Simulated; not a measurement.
Worked example: self-consistent single point of Bi2Se3 (R3m, 5 atoms in the cell) in the unnamed code.

Method of the run: PBE (plane waves, PAW; the unnamed code).

```
Bi2Se3
1.0
    9.66929    -2.08035     0.00000
    9.66929     2.08035     0.00000
    9.22170     0.00000     3.57537
Bi Se
2 3
Direct
  0.40274   0.40274   0.40274
  0.59900   0.59900   0.59900
  0.00000   0.00000   0.00000
  0.21200   0.21200   0.21200
  0.78800   0.78800   0.78800
```

Reference input (self-consistent single point, DFT, PBE, plane waves, default PAW files): basis.ecutwfc = 420 eV; kpoints.mp_grid.grid = 6 6 6; hamiltonian.xc = pbe; hamiltonian.pseudopotentials = {kind: paw} (the program's default PAW files); scf.occupations.method = fermi_dirac; scf.occupations.width = 0.02 eV. This run's input differs from it in these lines:

Input for the unnamed code:
```diff
@@ -14,3 +14,3 @@
 kpoints:
-  mp_grid: { grid: [6, 6, 6] }
+  mp_grid: { grid: [16, 16, 16] }
 hamiltonian:
```

The program printed (abridged):

```
SCF iter   1: F=—  HF=-41202.214783 eV  |F-HF|=—  |Δ(HF+E_count)|=         —  Δρ=1.28e-3  dr2=2.94e-3  ethr=1.77e-3  ⟨swp⟩=7.7  Hψ=77948  notcnv=0  defer=12
all-band conjugate gradients solve this SCF's bands
preconditioner: auto → Resta (q_TF=auto, 2.464 Å⁻¹)
SCF iter   2: F=—  HF=-41202.212646 eV  |F-HF|=—  |Δ(HF+E_count)|=   2.14e-3  Δρ=5.83e-4  dr2=4.32e-4  ethr=3.77e-6  ⟨swp⟩=2.0  Hψ=41875  notcnv=0  defer=623
   [... lines left out ...]
SCF iter   4: F=—  HF=-41202.212914 eV  |F-HF|=—  |Δ(HF+E_count)|=   7.92e-5  Δρ=8.43e-5  dr2=2.01e-5  ethr=1.11e-7  ⟨swp⟩=2.3  Hψ=28939  notcnv=0  defer=623
SCF iter   5: F=—  HF=-41202.212922 eV  |F-HF|=—  |Δ(HF+E_count)|=   8.42e-6  Δρ=4.18e-5  dr2=6.79e-6  ethr=2.57e-8  ⟨swp⟩=2.3  Hψ=31057  notcnv=0  defer=623
SCF iter   6: F=—  HF=-41202.212924 eV  |F-HF|=—  |Δ(HF+E_count)|=   1.71e-6  Δρ=1.41e-5  dr2=4.24e-7  ethr=8.70e-9  ⟨swp⟩=2.0  Hψ=22651  notcnv=0  defer=623
SCF iter   7: F=-41202.212924 eV  HF=-41202.212924 eV  |F-HF|=5.06e-8  |Δ(HF+E_count)|=   4.50e-7  Δρ=6.14e-6  dr2=7.21e-8  ethr=1.28e-10  ⟨swp⟩=10.2  Hψ=91209  notcnv=0
SCF 1 converged in 7 iterations: F = -41202.212924 eV  dr2 = 7.21e-8
Free energy (F): -41202.212924 eV
Internal energy: -41202.212924 eV  (E = F + TS)
E sigma→0 (E₀):  -41202.212924 eV
Entropy (-TS):   -0.000000 eV (-0.000 meV/atom)
Fermi energy:    8.966114 eV
--- Forces (eV/Å), atoms counted from 1 ---
  atom   1  Bi    -0.64578807    -0.00000000    -0.08084405
  atom   2  Bi     0.30340941     0.00000000     0.03798281
  atom   3  Se     0.08349556     0.00000000     0.01045253
  atom   4  Se    -0.14838078    -0.00000000    -0.01857529
  atom   5  Se     0.40725922     0.00000000     0.05098342
--- Stress (GPa, compression-positive) ---
        1.981838       0.000000      -0.009576
        0.000000       2.058336       0.000000
       -0.009576       0.000000       2.057137
  P = ⅓ Tr σ = 2.0324 GPa (20.324 kbar)
  The stress holds the Pulay correction. Without it, at fixed plane waves, as pw.x and ABINIT print it: P = 2.0099 GPa
```

The run converged in 7 iterations. Against the reference run the free energy hardly moves (within 1 meV/atom), the pressure moves little (2.01 to 2.03 GPa), the largest force goes from 0.676 to 0.651 eV/Å and the gap on the mesh hardly changes (0.295 to 0.288 eV).

The starting cell has typed, rounded lattice constants, without a prior relaxation at this level. Its lattice was rescaled by up to half a per cent. One atom was moved a little off its site on purpose. Spin-orbit coupling is off. The unnamed code's pressure includes its estimate of the finite-basis (Pulay) stress.

Cost on one core of a shared machine: roughly 4 min.
